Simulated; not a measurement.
Input (CCSD(T)/STO-3G):

Input for the program:
```yaml
crystal:
  periodic: [false, false, false]
  atoms:
    - {symbol: Na, position_ang: [0.00000000, 0.00000000, 0.00000000]}
basis:
  gaussian:
    orbitals: STO-3G
magnetization: {spin_polarized: true, initial_magnetization: 1}
correlation: {method: ccsd_t, electrons: outside_noble_gas}
scf: {lower_state_search: full}
```

Output:

```
Functional definition: HF
integrals: 0.00 GiB planned
35 factors; integrals over basis functions are off by at most 7.5e-5 eV
mean field: 0.03 GiB planned
mean field evaluation 1: about -4344.7983 eV, gradient 3.5e-1 eV
mean field evaluation 2: about -4344.7983 eV, gradient 3.6e-1 eV
mean field evaluation 4: about -4344.7992 eV, gradient 9.9e-5 eV
mean field evaluation 8: about -4344.7983 eV, gradient 3.5e-1 eV
mean field evaluation 16: about -4344.7992 eV, gradient 9.9e-5 eV
mean field -4344.79917733 eV, -159.6684247561 hartree, gradient 4.7e-6 eV, S^2 0.750348; 2 other end points of the search recorded, 0 dependent functions left out
5 core orbitals not correlated
reference -4344.79917733 eV, -159.6684247561 hartree; 1, 0 occupied and 3, 4 virtual orbitals, 35 factors
second order 0.00000000 eV of doubles, 0.00000000 eV of singles
coupled cluster: 0.03 GiB planned
cycle   1  0.00000000 eV  change     0.0e0 eV  update    0.0e0
perturbative correction 0.00000000 eV, 0.0000000000 hartree
Total energy: -4344.79917733 eV, -159.6684247561 hartree
```
